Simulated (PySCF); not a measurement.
Gas-phase reaction: 2 GaCl2 + 5 Br2 ⇌ 2 GaBr3 + 4 BrCl

Energies from PySCF, thermal terms from the rigid-rotor harmonic-oscillator model, ideal gas at 1 bar. † marks an energy on the PBE0/def2-TZVP geometry and frequencies; other levels use their own. MP2 freezes the core. Open shells (unrestricted): GaCl2 (multiplicity 2); the rest are closed-shell singlets. B3LYP is the form with VWN-RPA correlation. Br, Ga: all electrons, no relativistic terms. GaCl2: computed as isolated molecules; such fragments, hydroxides, amides, oligomers or adducts are transient or little studied in the gas. MP2 isn't extrapolated to the basis-set limit; its ΔH°(298 K) is -437.9 kJ in def2-SVP and -460.7 kJ in def2-TZVPP. The harmonic model lacks anharmonicity and excited electronic states, which grow with temperature; levels with a mode under 35 cm⁻¹ are left out. Soft modes under 120 cm⁻¹ make the harmonic entropy rough for GaCl2, GaBr3.

| level | ΔE electronic, kJ | ΔH°(298 K), kJ | ΔS°(298 K), J/K | ΔG°(1600 K), kJ |
|---|---|---|---|---|
| B3LYP/def2-TZVP† | -361 | -356 | -151 | -130 |
| HF/def2-TZVP† | -360 | -355 | -151 | -129 |
| MP2/def2-SVP† | -443 | -438 | -151 | -212 |
| PBE/def2-SVP | -352 | -347 | -150 | -123 |
| PBE/def2-TZVP† | -369 | -364 | -151 | -138 |
| PBE0/def2-QZVP† | -390 | -385 | -151 | -159 |
| PBE0/def2-SVP† | -380 | -375 | -151 | -149 |
| r2SCAN/def2-TZVP† | -400 | -395 | -151 | -169 |
| LDA/def2-TZVP† | -427 | -422 | -151 | -196 |
| ωB97X-V/def2-TZVP† | -428 | -423 | -151 | -197 |
ΔH° is lowest at MP2/def2-SVP† and highest at PBE/def2-SVP. No reference value is set beside these.
